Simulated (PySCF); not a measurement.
Gas-phase reaction: 2 SiHCl = SiH₂Cl + SiCl

Method: PySCF energies plus ideal-gas RRHO corrections (1 bar). † marks an energy on the PBE0/def2-TZVP geometry and frequencies. CCSD(T) freezes the core. Open shells (unrestricted): SiH₂Cl (multiplicity 2), SiCl (multiplicity 2, electronic degeneracy 4); the rest are closed-shell singlets. Spin-orbit splitting is ignored; it lowers the true energy and changes the entropy of SiCl. SiHCl, SiH₂Cl: computed as isolated molecules; such fragments, hydroxides, amides, oligomers or adducts are transient or little studied in the gas. CCSD(T) isn't extrapolated to the basis-set limit; its ΔH°(298 K) is 53.1 kJ in def2-SVP and 57.3 kJ in def2-TZVPP. The harmonic model lacks anharmonicity and excited electronic states, which grow with temperature; levels with a mode under 35 cm⁻¹ are left out.

ΔH° and ΔS° at 298 K: CCSD(T)/def2-SVP† 53 kJ, -2 J/K; CCSD(T)/def2-TZVPP† 57 kJ, -2 J/K; M06-2X/def2-TZVP† 55 kJ, -2 J/K.

Question: With the heat capacities included, give log10 K (1 bar) at 500, 800, 1000, 1200, 1600 K from CCSD(T)/def2-SVP†, CCSD(T)/def2-TZVPP†, M06-2X/def2-TZVP†.

Answer: 
```
T (K)  CCSD(T)/def2-SVP†  CCSD(T)/def2-TZVPP†  M06-2X/def2-TZVP†
-----  -----------------  -------------------  -----------------
500                 -5.6                 -6.1               -5.9
800                 -3.6                 -3.8               -3.7
1000                -2.8                 -3.1               -3.0
1200                -2.4                 -2.6               -2.5
1600                -1.8                 -1.9               -1.8
```
